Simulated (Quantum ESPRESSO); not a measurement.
# 4H-SiC(11-20), H on both faces: a series in the number of layers, part 3 of 11

Aim: how the results for 4H-SiC(11-20), H on both faces change with the number of layers.

Quantum ESPRESSO 7.5; plane-wave DFT, PBE, GBRV ultrasoft pseudopotentials.

So far. Step 2 (Variable-cell relaxation of the reference):  The last row is no step: it is a fresh SCF in the final cell with a new plane-wave basis, +0 meV from the row before.

**4. Relaxation with pw.x, 2 layers**

What the set-up leaves free in this member is relaxed.

System of this step: 4H-SiC(11-20), H on both faces, 2 layers. The cell holds 32 atoms: 16 H, 8 Si and 8 C. Its edges and angles: a = 5.358 Å, b = 10.127 Å, c = 19.938 Å, α = 90.0°, β = 90.0°, γ = 90.0°. Vacuum lies along c.

File m0.relax.in:

```
&control
  prefix = 'm0.relax'
  outdir = './out'
  pseudo_dir = './pseudo'
  nstep = 80
  forc_conv_thr = 0.0006
  calculation = 'relax'
/
&system
  ibrav = 0
  nat = 32
  ntyp = 3
  ecutwfc = 40
  ecutrho = 200
  occupations = 'smearing'
  smearing = 'fd'
  degauss = 0.002
/
&electrons
  conv_thr = 1e-08
  mixing_beta = 0.4
  electron_maxstep = 120
  mixing_mode = 'plain'
/
&ions
/
ATOMIC_SPECIES
  H   1.0080  h_pbe_v1.4.uspp.F.UPF
  Si  28.0850  si_pbe_v1.uspp.F.UPF
  C   12.0110  c_pbe_v1.2.uspp.F.UPF
CELL_PARAMETERS angstrom
  5.35750969300000 0.00000000000000 0.00000000000000
  0.00000000000000 10.12656324000000 0.00000000000000
  0.00000000000000 0.00000000000000 19.93839534445025
ATOMIC_POSITIONS crystal
  H   0.870749100900 0.951530912900 0.401048959692
  H   0.462584232400 0.201530912900 0.401048959692
  H   0.795917565700 0.451530912900 0.401048959684
  H   0.204082434300 0.701530912900 0.401048959684
  H   0.901523124500 0.224428828300 0.415373265938
  H   0.234856457900 0.474428828300 0.415373265932
  H   0.765143542100 0.724428828300 0.415373265932
  H   0.431810208800 0.974428828300 0.415373265938
  Si  0.000000000000 0.000000000000 0.461211045926
  Si  0.333333333300 0.250000000000 0.461211045926
  Si  0.666666666700 0.500000000000 0.461211045926
  Si  0.333333333300 0.750000000000 0.461211045926
  C   0.000000000000 0.187500000000 0.461211045926
  C   0.333333333300 0.437500000000 0.461211045926
  C   0.666666666700 0.687500000000 0.461211045926
  C   0.333333333300 0.937500000000 0.461211045926
  Si  0.500000000000 0.000000000000 0.538788954066
  Si  0.833333333300 0.250000000000 0.538788954066
  Si  0.166666666700 0.500000000000 0.538788954066
  Si  0.833333333300 0.750000000000 0.538788954066
  C   0.500000000000 0.187500000000 0.538788954066
  C   0.833333333300 0.437500000000 0.538788954066
  C   0.166666666700 0.687500000000 0.538788954066
  C   0.833333333300 0.937500000000 0.538788954066
  H   0.401523124500 0.224428828300 0.584626734054
  H   0.734856457900 0.474428828300 0.584626734060
  H   0.265143542100 0.724428828300 0.584626734060
  H   0.931810208800 0.974428828300 0.584626734054
  H   0.370749100900 0.951530912900 0.598951040300
  H   0.962584232400 0.201530912900 0.598951040300
  H   0.295917565700 0.451530912900 0.598951040308
  H   0.704082434300 0.701530912900 0.598951040308
K_POINTS automatic
  4 2 1 0 0 0
```

Started as:

```
$ OMP_NUM_THREADS=1 mpirun -n 4 pw.x -nk 1 -in m0.relax.in > m0.relax.out
```

The program printed:

```text
[banner, memory and clock lines left out]
Program PWSCF v.7.5 starts

          URL

     Message from routine setup:
     using ibrav=0 with symmetry is DISCOURAGED, use correct ibrav instead

     bravais-lattice index     =            0
     lattice parameter (alat)  =      10.1242  a.u.
     unit-cell volume          =    7299.8149 (a.u.)^3
     number of atoms/cell      =           32
     number of atomic types    =            3
     number of electrons       =        80.00
     number of Kohn-Sham states=           48
     kinetic-energy cutoff     =      40.0000  Ry
     charge density cutoff     =     200.0000  Ry
     scf convergence threshold =      1.0E-08
     mixing beta               =       0.4000
     number of iterations used =            8  plain     mixing
     energy convergence thresh.=      1.0E-04
     force convergence thresh. =      6.0E-04
     Exchange-correlation= SLA  PW   PBE  PBE
                           (   1   4   3   4   0   0   0)
     nstep                     =           80

     celldm(1)=  10.124226  celldm(2)=   0.000000  celldm(3)=   0.000000
     celldm(4)=   0.000000  celldm(5)=   0.000000  celldm(6)=   0.000000

     crystal axes: (cart. coord. in units of alat)
               a(1) = (   1.000000   0.000000   0.000000 )
               a(2) = (   0.000000   1.890162   0.000000 )
               a(3) = (   0.000000   0.000000   3.721579 )

     reciprocal axes: (cart. coord. in units 2 pi/alat)
               b(1) = (  1.000000  0.000000  0.000000 )
               b(2) = (  0.000000  0.529055  0.000000 )
               b(3) = (  0.000000  0.000000  0.268703 )

     PseudoPot. # 1 for H  read from file:
     ./pseudo/h_pbe_v1.4.uspp.F.UPF
     Pseudo is Ultrasoft, Zval =  1.0
     Generated by new atomic code, or converted to UPF format
     Using radial grid of  615 points,  2 beta functions with:
                l(1) =   0
                l(2) =   0
     Q(r) pseudized with  8 coefficients,  rinner =    0.700

     PseudoPot. # 2 for Si read from file:
     ./pseudo/si_pbe_v1.uspp.F.UPF
     Pseudo is Ultrasoft + core correction, Zval =  4.0
     Generated by new atomic code, or converted to UPF format
     Using radial grid of  899 points,  6 beta functions with:
                l(1) =   0
                l(2) =   0
                l(3) =   1
                l(4) =   1
                l(5) =   2
                l(6) =   2
     Q(r) pseudized with  8 coefficients,  rinner =    0.900   0.900   0.900
                                                       0.900   0.900

     PseudoPot. # 3 for C  read from file:
     ./pseudo/c_pbe_v1.2.uspp.F.UPF
     Pseudo is Ultrasoft + core correction, Zval =  4.0
     Generated by new atomic code, or converted to UPF format
     Using radial grid of  721 points,  4 beta functions with:
                l(1) =   0
                l(2) =   0
                l(3) =   1
                l(4) =   1
     Q(r) pseudized with  8 coefficients,  rinner =    1.100   1.100   1.100

     atomic species   valence    mass     pseudopotential
     H                 1.00     1.00800     H ( 1.00)
     Si                4.00    28.08500     Si( 1.00)
     C                 4.00    12.01100     C ( 1.00)

      4 Sym. Ops. (no inversion) found ( 3 have fractional translation)

   Cartesian axes

     site n.     atom                  positions (alat units)
         1        H      tau(   1) = (   0.8707491   1.7985479   1.4925354  )
         2        H      tau(   2) = (   0.4625842   0.3809261   1.4925354  )
         3        H      tau(   3) = (   0.7959176   0.8534667   1.4925354  )
         4        H      tau(   4) = (   0.2040824   1.3260073   1.4925354  )
         5        H      tau(   5) = (   0.9015231   0.4242069   1.5458444  )
         6        H      tau(   6) = (   0.2348565   0.8967475   1.5458444  )
         7        H      tau(   7) = (   0.7651435   1.3692881   1.5458444  )
         8        H      tau(   8) = (   0.4318102   1.8418287   1.5458444  )
         9        Si     tau(   9) = (   0.0000000   0.0000000   1.7164333  )
        10        Si     tau(  10) = (   0.3333333   0.4725406   1.7164333  )
        11        Si     tau(  11) = (   0.6666667   0.9450812   1.7164333  )
        12        Si     tau(  12) = (   0.3333333   1.4176218   1.7164333  )
        13        C      tau(  13) = (   0.0000000   0.3544054   1.7164333  )
        14        C      tau(  14) = (   0.3333333   0.8269460   1.7164333  )
        15        C      tau(  15) = (   0.6666667   1.2994866   1.7164333  )
        16        C      tau(  16) = (   0.3333333   1.7720272   1.7164333  )
        17        Si     tau(  17) = (   0.5000000   0.0000000   2.0051456  )
        18        Si     tau(  18) = (   0.8333333   0.4725406   2.0051456  )
        19        Si     tau(  19) = (   0.1666667   0.9450812   2.0051456  )
        20        Si     tau(  20) = (   0.8333333   1.4176218   2.0051456  )
        21        C      tau(  21) = (   0.5000000   0.3544054   2.0051456  )
        22        C      tau(  22) = (   0.8333333   0.8269460   2.0051456  )
        23        C      tau(  23) = (   0.1666667   1.2994866   2.0051456  )
        24        C      tau(  24) = (   0.8333333   1.7720272   2.0051456  )
        25        H      tau(  25) = (   0.4015231   0.4242069   2.1757346  )
        26        H      tau(  26) = (   0.7348565   0.8967475   2.1757346  )
        27        H      tau(  27) = (   0.2651435   1.3692881   2.1757346  )
        28        H      tau(  28) = (   0.9318102   1.8418287   2.1757346  )
        29        H      tau(  29) = (   0.3707491   1.7985479   2.2290436  )
        30        H      tau(  30) = (   0.9625842   0.3809261   2.2290436  )
        31        H      tau(  31) = (   0.2959176   0.8534667   2.2290436  )
        32        H      tau(  32) = (   0.7040824   1.3260073   2.2290436  )

     number of k points=     6  Fermi-Dirac smearing, width (Ry)=  0.0020
                       cart. coord. in units 2pi/alat
        k(    1) = (   0.0000000   0.0000000   0.0000000), wk =   0.2500000
        k(    2) = (   0.0000000  -0.2645275   0.0000000), wk =   0.2500000
        k(    3) = (   0.2500000   0.0000000   0.0000000), wk =   0.5000000
        k(    4) = (   0.2500000  -0.2645275   0.0000000), wk =   0.5000000
        k(    5) = (  -0.5000000   0.0000000   0.0000000), wk =   0.2500000
        k(    6) = (  -0.5000000  -0.2645275   0.0000000), wk =   0.2500000

     Dense  grid:   348579 G-vectors     FFT dimensions: (  48,  90, 180)

     Smooth grid:   249571 G-vectors     FFT dimensions: (  48,  80, 160)

[...]
-7.1737  -7.1737  -7.1737  -7.1737  -6.6144  -6.6144  -6.6144  -6.6144
    -5.9718  -5.9718  -5.9718  -5.9718  -5.1394  -5.1394  -5.1394  -5.1394
    -4.5085  -4.5085  -4.5085  -4.5085  -3.9848  -3.9848  -3.9848  -3.9848
     1.7422   1.7422   1.7422   1.7422   2.3305   2.3305   2.3305   2.3305

     the Fermi energy is    -2.0064 ev

!    total energy              =    -187.62647570 Ry
     estimated scf accuracy    <          4.6E-11 Ry
     smearing contrib. (-TS)   =       0.00000000 Ry
     internal energy E=F+TS    =    -187.62647570 Ry

     The total energy is F=E-TS. E is the sum of the following terms:
     one-electron contribution =   -1651.87271638 Ry
     hartree contribution      =     841.32543379 Ry
     xc contribution           =     -75.86972349 Ry
     ewald contribution        =     698.79053039 Ry

     convergence has been achieved in   8 iterations

     negative rho (up, down):  4.125E-03 0.000E+00

     Forces acting on atoms (cartesian axes, Ry/au):

     atom    1 type  1   force =     0.00022069    0.00025365   -0.00021083
     atom    2 type  1   force =     0.00097235   -0.00032184   -0.00050002
     atom    3 type  1   force =    -0.00022069    0.00025365   -0.00021083
     atom    4 type  1   force =    -0.00097235   -0.00032184   -0.00050002
     atom    5 type  1   force =     0.00077094    0.00028145   -0.00001932
     atom    6 type  1   force =    -0.00050553    0.00003163   -0.00009937
     atom    7 type  1   force =    -0.00077094    0.00028145   -0.00001932
     atom    8 type  1   force =     0.00050553    0.00003163   -0.00009937
     atom    9 type  2   force =    -0.00007453   -0.00035533   -0.00209438
     atom   10 type  2   force =    -0.00021550   -0.00055466   -0.00291616
     atom   11 type  2   force =     0.00007453   -0.00035533   -0.00209438
     atom   12 type  2   force =     0.00021550   -0.00055466   -0.00291616
     atom   13 type  3   force =    -0.00119387    0.00001796    0.00118768
     atom   14 type  3   force =    -0.00085661    0.00064714    0.00071136
     atom   15 type  3   force =     0.00119387    0.00001796    0.00118768
     atom   16 type  3   force =     0.00085661    0.00064714    0.00071136
     atom   17 type  2   force =    -0.00007453   -0.00035533    0.00209438
     atom   18 type  2   force =    -0.00021550   -0.00055466    0.00291616
     atom   19 type  2   force =     0.00007453   -0.00035533    0.00209438
     atom   20 type  2   force =     0.00021550   -0.00055466    0.00291616
     atom   21 type  3   force =    -0.00119387    0.00001796   -0.00118768
     atom   22 type  3   force =    -0.00085661    0.00064714   -0.00071136
     atom   23 type  3   force =     0.00119387    0.00001796   -0.00118768
     atom   24 type  3   force =     0.00085661    0.00064714   -0.00071136
     atom   25 type  1   force =     0.00077094    0.00028145    0.00001932
     atom   26 type  1   force =    -0.00050553    0.00003163    0.00009937
     atom   27 type  1   force =    -0.00077094    0.00028145    0.00001932
     atom   28 type  1   force =     0.00050553    0.00003163    0.00009937
     atom   29 type  1   force =     0.00022069    0.00025365    0.00021083
     atom   30 type  1   force =     0.00097235   -0.00032184    0.00050002
     atom   31 type  1   force =    -0.00022069    0.00025365    0.00021083
     atom   32 type  1   force =    -0.00097235   -0.00032184    0.00050002

     Total force =     0.009004     Total SCF correction =     0.000003
     Energy error            =      1.9E-04 Ry
     Gradient error          =      2.9E-03 Ry/Bohr

     number of scf cycles    =  12
     number of bfgs steps    =  11

     energy             old  =    -187.6262837223 Ry
     energy             new  =    -187.6264756984 Ry

     CASE: energy            _new < energy            _old

     new trust radius        =       0.0136643868 bohr
     new conv_thr            =       0.0000000002 Ry

ATOMIC_POSITIONS (crystal)
H                0.8751297774        0.9555733942        0.3985088992
H                0.4596319989        0.2048447611        0.3989388709
H                0.7915368892        0.4555733942        0.3985088992
H                0.2070346678        0.7048447611        0.3989388709
H                0.9070422867        0.2230420193        0.4178135993
H                0.2404614198        0.4704329900        0.4180249208
H                0.7596243799        0.7230420193        0.4178135993
H                0.4262052469        0.9704329900        0.4180249208
Si               0.0026671261        0.0009653487        0.4615751390
Si               0.3315912394        0.2507702299        0.4618895957
Si               0.6639995406        0.5009653487        0.4615751390
Si               0.3350754272        0.7507702299        0.4618895957
C                0.0046232369        0.1863561048        0.4630198878
C                0.3381587190        0.4349346344        0.4635523293
C                0.6620434298        0.6863561048        0.4630198878
C                0.3285079476        0.9349346344        0.4635523293
Si               0.5026671261        0.0009653487        0.5384248610
Si               0.8315912394        0.2507702299        0.5381104043
Si               0.1639995406        0.5009653487        0.5384248610
Si               0.8350754272        0.7507702299        0.5381104043
C                0.5046232369        0.1863561048        0.5369801122
C                0.8381587190        0.4349346344        0.5364476707
C                0.1620434298        0.6863561048        0.5369801122
C                0.8285079476        0.9349346344        0.5364476707
H                0.4070422867        0.2230420193        0.5821864007
H                0.7404614198        0.4704329900        0.5819750792
H                0.2596243799        0.7230420193        0.5821864007
H                0.9262052469        0.9704329900        0.5819750792
H                0.3751297774        0.9555733942        0.6014911008
H                0.9596319989        0.2048447611        0.6010611291
H                0.2915368892        0.4555733942        0.6014911008
H                0.7070346678        0.7048447611        0.6010611291

     XML data file
     NEW-OLD atomic charge density approx. for the potential

     negative rho (up, down):  4.110E-03 0.000E+00

     per-process dynamical memory:   167.3 Mb

     Self-consistent Calculation

     iteration #  1     ecut=    40.00 Ry     beta= 0.40
     Davidson diagonalization with overlap
     ethr =  1.00E-06,  avg # of iterations =  3.0

     negative rho (up, down):  4.114E-03 0.000E+00

     total energy              =    -187.62660486 Ry
     estimated scf accuracy    <       0.00008256 Ry

     iteration #  2     ecut=    40.00 Ry     beta= 0.40
     Davidson diagonalization with overlap
     ethr =  1.03E-07,  avg # of iterations =  2.0

     negative rho (up, down):  4.121E-03 0.000E+00

     total energy              =    -187.62660620 Ry
     estimated scf accuracy    <       0.00002468 Ry

     iteration #  3     ecut=    40.00 Ry     beta= 0.40
     Davidson diagonalization with overlap
     ethr =  3.09E-08,  avg # of iterations =  2.0

     negative rho (up, down):  4.123E-03 0.000E+00

     total energy              =    -187.62660900 Ry
     estimated scf accuracy    <       0.00000069 Ry

     iteration #  4     ecut=    40.00 Ry     beta= 0.40
     Davidson diagonalization with overlap
     ethr =  8.65E-10,  avg # of iterations =  3.3

     negative rho (up, down):  4.124E-03 0.000E+00

     total energy              =    -187.62660924 Ry
     estimated scf accuracy    <       0.00000020 Ry

     iteration #  5     ecut=    40.00 Ry     beta= 0.40
     Davidson diagonalization with overlap
     ethr =  2.44E-10,  avg # of iterations =  2.0

     negative rho (up, down):  4.125E-03 0.000E+00

     total energy              =    -187.62660927 Ry
     estimated scf accuracy    <       0.00000001 Ry

     iteration #  6     ecut=    40.00 Ry     beta= 0.40
```

Elapsed: 30 min, on 4 MPI ranks of Arm Neoverse N1, shared host; peak memory 1.7 GiB.

The steps of the relaxation:

| step | energy less that of the first step (eV) | largest force (eV/Å) |
| --- | --- | --- |
| 1 | 0.0000 | 1.0523 |
| 2 | -0.1538 | 0.3178 |
| 3 | -0.1841 | 0.2188 |
| 4 | -0.2124 | 0.1662 |
| 5 | -0.2261 | 0.1409 |
| 6 | -0.2330 | 0.0960 |
| 7 | -0.2380 | 0.1061 |
| 8 | -0.2426 | 0.1183 |
| 9 | -0.2479 | 0.1162 |
| 10 | -0.2522 | 0.0943 |
| 11 | -0.2545 | 0.0737 |
| 12 | -0.2571 | 0.0765 |
| 13 | -0.2589 | 0.0467 |
| 14 | -0.2594 | 0.0237 |
| 15 | -0.2596 | 0.0237 |
| 16 | -0.2597 | 0.0216 |
| 17 | -0.2599 | 0.0205 |
| 18 | -0.2601 | 0.0208 |
| 19 | -0.2603 | 0.0165 |

The atoms that moved most (Å):

| atom | dx | dy | dz | length |
| --- | --- | --- | --- | --- |
| H29 | 0.028 | 0.042 | 0.053 | 0.073 |
| H31 | -0.028 | 0.042 | 0.053 | 0.073 |
| H1 | 0.028 | 0.042 | -0.053 | 0.073 |
| H3 | -0.028 | 0.042 | -0.053 | 0.073 |
| H6 | 0.022 | -0.038 | 0.058 | 0.073 |
| H8 | -0.022 | -0.038 | 0.058 | 0.073 |
| H26 | 0.022 | -0.038 | -0.058 | 0.073 |
| H28 | -0.022 | -0.038 | -0.058 | 0.073 |

The relaxation lowers the energy by 8 meV an atom.

This step gave:

* free energy: -2552.7915 eV
* Fermi energy: -2.003 eV

(Part 3 of 11 ends here.)

[Logs are printed without paths, hosts, clocks, repeated set-up lines and the standing remarks that a program may print on its own settings, such as how far it seeks lower states.]

[Hosts, paths, dates, database ids (printed as entryN), source tags and the programs' standing remarks are cut or masked in the printed files.]

[Maps of the electrostatic potential energy from the unnamed code leave out the sawtooth potential of an applied field or a dipole correction, so their vacuum need not be flat; planar profiles and work functions include it.]
